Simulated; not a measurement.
# Mg on Rh(100): change of the work function

Aim: the work function of Rh(100) at several coverages of Mg (bridge site), and the dipole that each adsorbate carries.

Main program and level: unnamed code; plane-wave DFT, PBE, built-in PAW, in the first sound run; inputs show where later runs differ.

Most raw output is cut from this account.

## 1. The starting structure

The cell holds 4 atoms: 4 Rh. Cell: a = 2.687 Å, b = 2.687 Å, c = 23.700 Å, α = 90.0°, β = 90.0°, γ = 90.0°. Vacuum lies along c.

## 2. The clean slab

The bare slab comes first, as the zero from which every change is counted. The two lowest layers are held at bulk places and the upper ones relax. The dipole correction removes the false field that a one-sided slab makes across the periodic vacuum, so each face gets a flat vacuum level of its own.

Input file input.yaml:

```yaml
crystal:
  lattice:
    - [2.6870057685, 0.0, 0.0]
    - [0.0, 2.6870057685, 0.0]
    - [0.0, 0.0, 23.7]
  atoms:
    - { symbol: Rh, position: [0.5, 0.5, 0.3797468354] }
    - { symbol: Rh, position: [0.0, 0.0, 0.4599156118] }
    - { symbol: Rh, position: [0.5, 0.5, 0.5400843882] }
    - { symbol: Rh, position: [0.0, 0.0, 0.6202531646] }
kpoints:
  mp_grid: { grid: [11, 11, 1] }
hamiltonian:
  xc: pbe
scf:
  occupations: { method: fermi_dirac, width: 0.1 }
  convergence: { dr2_threshold: 1.0e-08 }
efield:
  axis: 3
  dipole_correction: true
  ramp_position: 0.97
  ramp_width: 0.06
relax:
  f_tol: 0.02
  max_steps: 60
  constraints: [{ sites: [0, 1] }]
output:
  write_potential: true
  write_density: true
  volumetric_format: npy
```

Run with:

```console
> dft run input.yaml --threads 4 --pin off --max-ram 12288MiB --backend cpu --events-out ev --progress --plain --runs-dir out
```

It took 9.2 s on 4 threads of Arm Neoverse V2, shared host; peak memory 0.48 GiB; 36 s of CPU time.

The steps of the relaxation:

```
step  energy less that of the first step (eV)  largest force component (eV/Å)
   1                                   0.0000                          0.4393
   2                                  -0.0080                          0.0586
   3                                  -0.0082                          0.0024
```

The run keeps the 8 symmetry operations that it works with, so distortions that break them were not tested.

The atoms that moved most (Å):

```
atom     dx     dy     dz  length
 Rh3  0.000  0.000  0.037   0.037
```

Final coordinates:

```xyz
4
Lattice="2.6870 0.0000 0.0000 0.0000 2.6870 0.0000 0.0000 0.0000 23.7000" Properties=species:S:1:pos:R:3
Rh    1.3435    1.3435    9.0000
Rh    0.0000    0.0000   10.9000
Rh    1.3435    1.3435   12.8372
Rh    0.0000    0.0000   14.6999
```

This step gave:

| Property | Result |
| --- | --- |
| energy at zero smearing | -25609.3400 eV |
| work function, upper face | 5.081 eV |
| dipole along the normal | -5.15e-5 e·Å |

Running mean over 1.9 Å of the planar mean; the ramp of the sawtooth is left out. Electron's electrostatic potential energy less the Fermi level against z:

z (Å), electron's electrostatic potential energy less the Fermi level (eV) and a bar from the least value:
```
      3.0        5.1 ##############################
      3.5        5.1 ##############################
      4.0        5.1 ##############################
      4.5        5.1 ##############################
      5.0        5.1 ##############################
      5.5        5.1 ##############################
      6.0        5.0 ##############################
      6.5        4.9 ##############################
      7.0        4.4 #############################
      7.5        2.2 #########################
      8.0       -3.6 ################
      8.5       -9.8 ######
      9.0      -12.4 ##
      9.5      -12.8 #
     10.0      -13.0 #
     10.5      -13.1 #
     11.0      -13.1 #
     11.5      -12.8 #
     12.0      -12.7 #
     12.5      -13.0 #
     13.0      -13.3 
     13.5      -13.5 
     14.0      -13.4 
     14.5      -12.9 #
     15.0      -11.4 ###
     15.5       -6.3 ############
     16.0        0.3 ######################
     16.5        3.9 ############################
     17.0        4.8 #############################
     17.5        5.0 ##############################
     18.0        5.1 ##############################
     18.5        5.1 ##############################
     19.0        5.1 ##############################
     19.5        5.1 ##############################
     20.0        5.1 ##############################
     20.5        5.1 ##############################
```

The relaxation took 3 steps and lowered the energy by 0.0082 eV; the largest force on the free atoms ends at 0.0024 eV/Å.

The work function of the upper face is 5.08 eV.

## 3. Adsorbate added, k-mesh 6×6×1, coverage 0.25 ML

System of this step: Mg/Rh(100). The cell holds 17 atoms: 16 Rh and 1 Mg. Its edges and angles: a = 5.374 Å, b = 5.374 Å, c = 26.350 Å, α = 90.0°, β = 90.0°, γ = 90.0°. Vacuum lies along c.

The clean slab as it ended is repeated in the plane and the adsorbate is set on one face; the cell's size fixes the coverage, and the k-mesh shrinks with it to keep the sampling density about even. Adsorbate and upper layers relax, since the dipole depends on the height.

Input file input.yaml:

```yaml
crystal:
  lattice:
    - [5.374011537, 0.0, 0.0]
    - [0.0, 5.374011537, 0.0]
    - [0.0, 0.0, 26.3503771819]
  atoms:
    - { symbol: Rh, position: [0.25, 0.25, 0.3415510882] }
    - { symbol: Rh, position: [0.0, 0.0, 0.4136563179] }
    - { symbol: Rh, position: [0.25, 0.25, 0.4871731632] }
    - { symbol: Rh, position: [0.0, 0.0, 0.5578645362] }
    - { symbol: Rh, position: [0.25, 0.75, 0.3415510882] }
    - { symbol: Rh, position: [0.0, 0.5, 0.4136563179] }
    - { symbol: Rh, position: [0.25, 0.75, 0.4871731632] }
    - { symbol: Rh, position: [0.0, 0.5, 0.5578645362] }
    - { symbol: Rh, position: [0.75, 0.25, 0.3415510882] }
    - { symbol: Rh, position: [0.5, 0.0, 0.4136563179] }
    - { symbol: Rh, position: [0.75, 0.25, 0.4871731632] }
    - { symbol: Rh, position: [0.5, 0.0, 0.5578645362] }
    - { symbol: Rh, position: [0.75, 0.75, 0.3415510882] }
    - { symbol: Rh, position: [0.5, 0.5, 0.4136563179] }
    - { symbol: Rh, position: [0.75, 0.75, 0.4871731632] }
    - { symbol: Rh, position: [0.5, 0.5, 0.5578645362] }
    - { symbol: Mg, position: [0.25, 0.0, 0.6584489118] }
kpoints:
  mp_grid: { grid: [6, 6, 1] }
hamiltonian:
  xc: pbe
scf:
  occupations: { method: fermi_dirac, width: 0.1 }
  convergence: { dr2_threshold: 1.0e-08 }
efield:
  axis: 3
  dipole_correction: true
  ramp_position: 0.97
  ramp_width: 0.06
relax:
  f_tol: 0.02
  max_steps: 60
  constraints: [{ sites: [0, 1, 4, 5, 8, 9, 12, 13] }]
output:
  bader: true
  dos: { projected: true, e_range: [-8, 4] }
  write_potential: true
  write_density: true
  volumetric_format: npy
  elf: true
```

The job ended after 5.3 min (4 threads; peak memory 3.7 GiB).

The steps of the relaxation:

```
step  energy less that of the first step (eV)  largest force component (eV/Å)
   1                                   0.0000                          1.4003
   2                                  -0.2818                          1.2250
   3                                  -0.4749                          0.4793
   4                                  -0.5190                          0.2461
   5                                  -0.5239                          0.0108
```

Forces are held to the 4 operations that the run works with; a distortion that breaks them can't arise in this run.

The atoms that moved most (Å):

```
atom      dx      dy      dz  length
Mg17   0.000   0.000  -0.553   0.553
Rh16  -0.011   0.000   0.055   0.057
 Rh8   0.011   0.000   0.055   0.057
Rh12   0.030   0.000  -0.020   0.036
 Rh4  -0.030   0.000  -0.020   0.036
Rh11   0.000   0.022   0.007   0.023
Rh15   0.000  -0.022   0.007   0.023
 Rh7   0.000  -0.008   0.014   0.016
```

The relaxed structure:

```cif
data_structure
_symmetry_space_group_name_H-M 'P 1'
_symmetry_Int_Tables_number 1
_cell_length_a 5.3740
_cell_length_b 5.3740
_cell_length_c 26.3504
_cell_angle_alpha 90.000
_cell_angle_beta 90.000
_cell_angle_gamma 90.000
_cell_volume 761.00
loop_
_atom_site_label
_atom_site_type_symbol
_atom_site_fract_x
_atom_site_fract_y
_atom_site_fract_z
_atom_site_occupancy
Rh1 Rh 0.25000 0.25000 0.34155 1
Rh2 Rh 0.00000 0.00000 0.41366 1
Rh3 Rh 0.25000 0.25145 0.48771 1
Rh4 Rh 0.99447 0.00000 0.55709 1
Rh5 Rh 0.25000 0.75000 0.34155 1
Rh6 Rh 0.00000 0.50000 0.41366 1
Rh7 Rh 0.25000 0.74855 0.48771 1
Rh8 Rh 0.00207 0.50000 0.55997 1
Rh9 Rh 0.75000 0.25000 0.34155 1
Rh10 Rh 0.50000 0.00000 0.41366 1
Rh11 Rh 0.75000 0.25400 0.48743 1
Rh12 Rh 0.50553 0.00000 0.55709 1
Rh13 Rh 0.75000 0.75000 0.34155 1
Rh14 Rh 0.50000 0.50000 0.41366 1
Rh15 Rh 0.75000 0.74600 0.48743 1
Rh16 Rh 0.49793 0.50000 0.55997 1
Mg17 Mg 0.25000 0.00000 0.63748 1
```

Numbers from this step:

```
energy at zero smearing        : -104361.7769 eV
work function, upper face      : 3.071 eV
work function, lower face      : 5.101 eV
dipole along the normal        : 0.3241 e·Å
step between the vacuum levels : -2.031 eV
```

Running mean over 1.9 Å of the planar mean; the ramp of the sawtooth is left out. Table of electron's electrostatic potential energy less the Fermi level by z:

z (Å), electron's electrostatic potential energy less the Fermi level (eV) and a bar from the least value:
```
        4        5.1 ##############################
        5        5.1 ##############################
        6        5.1 ##############################
        7        4.4 #############################
        8       -3.6 ################
        9      -12.4 ##
       10      -13.0 #
       11      -13.0 
       12      -12.6 #
       13      -13.2 
       14      -13.3 
       15      -11.6 ###
       16       -2.0 ##################
       17        0.9 #######################
       18        2.1 #########################
       19        2.9 ##########################
       20        3.1 ###########################
       21        3.1 ###########################
       22        3.1 ###########################
       23        3.1 ###########################
```

The density of states has structure finer than the step of the table below, so its rows give means over 0.25 eV, whole bins alone (the curve runs from -8 to 1.98 eV). Peaks (eV: height): -2.680: 47.7, -2.590: 65.4, -2.410: 50.4, -2.140: 42.8, -1.500: 45.1, 0.090: 46.3, 0.630: 46.9.

The density of states by energy, zero at the Fermi level; means over each step:

```
energy (eV)  density of states (states/eV a cell)
      -7.50                                     0
      -7.25                                 0.124
      -7.00                                  1.06
      -6.75                                  1.06
      -6.50                                  1.24
      -6.25                                  1.35
      -6.00                                  1.69
      -5.75                                  5.30
      -5.50                                  15.3
      -5.25                                  24.1
      -5.00                                  26.4
      -4.75                                  22.1
      -4.50                                  23.4
      -4.25                                  24.0
      -4.00                                  23.1
      -3.75                                  21.5
      -3.50                                  17.9
      -3.25                                  21.1
      -3.00                                  23.1
      -2.75                                  29.3
      -2.50                                  36.9
      -2.25                                  31.6
      -2.00                                  19.0
      -1.75                                  25.6
      -1.50                                  32.8
      -1.25                                  23.3
      -1.00                                  28.6
      -0.75                                  28.5
      -0.50                                  26.7
      -0.25                                  28.9
       0.00                                  33.4
       0.25                                  24.0
       0.50                                  31.2
       0.75                                  22.2
       1.00                                  8.23
       1.25                                  5.98
       1.50                                  7.47
       1.75                                  5.18
```

Projected DOS per atom over height of the atomic layer and energy from the Fermi level. Layers: Rh4 Rh4 Rh4 Rh4 Mg from below.

Values in states/eV, 22 rows by 5 columns, each cell a mean:
```
0.25 0.24 0.26 0.27 0.11
0.41 0.28 0.30 0.42 0.23
0.85 0.89 0.89 0.88 0.50
1.64 1.75 1.80 1.47 0.57
2.34 1.73 1.54 2.05 0.37
2.24 1.39 1.13 1.89 0.20
1.88 1.31 1.51 2.03 0.24
2.39 1.32 1.35 2.03 0.25
1.75 0.89 0.94 1.72 0.38
2.23 1.71 1.73 2.30 0.27
1.51 1.81 1.89 1.81 0.38
1.22 1.40 1.33 1.41 0.32
1.24 1.22 1.10 1.17 0.05
1.56 1.69 1.52 1.61 0.03
1.18 1.73 1.60 1.18 0.05
0.63 2.19 2.49 0.93 0.06
0.33 1.39 1.55 0.49 0.03
0.05 0.22 0.25 0.07 0.00
0.03 0.12 0.13 0.04 0.00
0.02 0.10 0.11 0.04 0.00
0.00 0.01 0.01 0.00 0.00
0.00 0.00 0.00 0.00 0.00
```
Columns: height of the atomic layer (Å) from 9 to 16.8 (not evenly spaced); rows upwards: energy from the Fermi level (eV) from -7.96 to 1.95.

Valence density in the ca plane at fractional y = 0.000, with atoms of Rh and Mg within 0.2 Å of it. It is the smooth field of the valence electrons, not physical close to the nuclei.

Ten steps, logarithmic in the rise over the least value, from '0' (0 e/Å³) to '9' (24 e/Å³), each cell a mean:
```
00001125787411112478752100000000000000000000
00111123554211111356531000000000000000000000
00111111222111111123210000000000000000000000
00111111221111111122210000000000000000000000
00111112443211111234421000000000000000000000
00011124676311112467642000000000000000000000
00001126887421112578852100000000000000000000
00001125787411112478752100000000000000000000
00111123564211111245531134200000000000000000
00111111222111111122211379610000000000000000
00111111221111111112111489720000000000000000
00111112343211111234321257410000000000000000
00011124676311112367642111000000000000000000
00001126887421112578852100000000000000000000
```
Columns run along c (16.0 Å, from fractional 0.30 to 0.90 of the cell), rows up along a (5.4 Å). Atoms in or near the plane, at fractional coordinates: Rh at (0.41, 0.00), Rh at (0.56, 0.99), Rh at (0.41, 0.50), Rh at (0.56, 0.51), Mg at (0.64, 0.25).

Electrostatic potential energy in the ca plane at fractional y = 0.000, with atoms of Rh and Mg within 0.2 Å of it. With pseudopotentials it is smooth inside the atoms' cores, unlike the true potential.

Ten even steps from '0' (-78 eV) to '9' (8 eV), each cell a mean:
```
99999984001699999510058999999999999999999999
99999997435899999853479999999999999999999999
99999999888999999988899999999999999999999999
99999999999999999999999999999999999999999999
99999998767999999876789999999999999999999999
99999985213799999720269999999999999999999999
99999983001599998500048999999999999999999999
99999984001699999610158998999999999999999999
99999997435899999854589876789999999999999999
99999999888999999998899721479999999999999999
99999999999999999999998610378999999999999999
99999998767999999977789853689999999999999999
99999985213799999731268988899999999999999999
99999983000599999500048999999999999999999999
```
Columns run along c (16.0 Å, from fractional 0.30 to 0.90 of the cell; values clipped at the 3rd and 97th percentile), rows up along a (5.4 Å). Atoms in or near the plane, at fractional coordinates: Rh at (0.41, 0.00), Rh at (0.56, 0.99), Rh at (0.41, 0.50), Rh at (0.56, 0.51), Mg at (0.64, 0.25).

ELF in the ca plane at fractional y = 0.000, with atoms of Rh and Mg within 0.2 Å of it. It is the smooth field of the valence electrons, not physical close to the nuclei.

Ten even steps from '0' (0.00) to '9' (0.89), each cell a mean:
```
12222226887422222588853356666532100000000000
12222223564222222356532233322100000000000000
22332222222232222223322211100000000000000000
22332222222232223222322211000000000000000000
22222222343222222234422222211000000000000000
12222224776322222478742344544321000000000000
12222236888522222588863455677753210000000000
12222226887422222478754421247886421000000000
12222223564222222346533122114998642000000000
22332222232232222222332143412899752100000000
22332222222232223222342242412899753100000000
22222222343222222234332134313899742100000000
12222224776322222367643211026997531000000000
12222236888522222588864443468875310000000000
```
Columns run along c (16.0 Å, from fractional 0.30 to 0.90 of the cell), rows up along a (5.4 Å). Atoms in or near the plane, at fractional coordinates: Rh at (0.41, 0.00), Rh at (0.56, 0.99), Rh at (0.41, 0.50), Rh at (0.56, 0.51), Mg at (0.64, 0.25).

The relaxation took 5 steps and lowered the energy by 0.52 eV; the largest force on the free atoms ends at 0.011 eV/Å.

By hand: a sheet of dipoles makes a step −p/(ε₀A) in the electron's potential. With e/ε₀ = 180.95 V·Å, p = 0.3241 e·Å and A = 28.88 Å², that is −180.95 × (0.3241) / 28.88 = -2.031 eV, and the two vacuum levels of the run differ by -2.031 eV.

The covered face has 3.07 eV, -2.01 eV against the clean one; the bare back face has moved by +0.02 eV, a measure of how thin the slab is.

(Part 1 of 3 ends here.)

[Logs are printed without paths, hosts, clocks, repeated set-up lines and the standing remarks that a program may print on its own settings, such as how far it seeks lower states.]

[Hosts, paths, dates, database ids (printed as entryN), source tags and the programs' standing remarks are cut or masked in the printed files.]

[Maps of the electrostatic potential energy from the program leave out the sawtooth potential of an applied field or a dipole correction, so their vacuum need not be flat; planar profiles and work functions include it.]

[The density of states shown here was stored with 400 of the rows of the run's finer table, so its peaks can read low, often by over a quarter, or be missed, and its means over a window can be off by a tenth or more.]
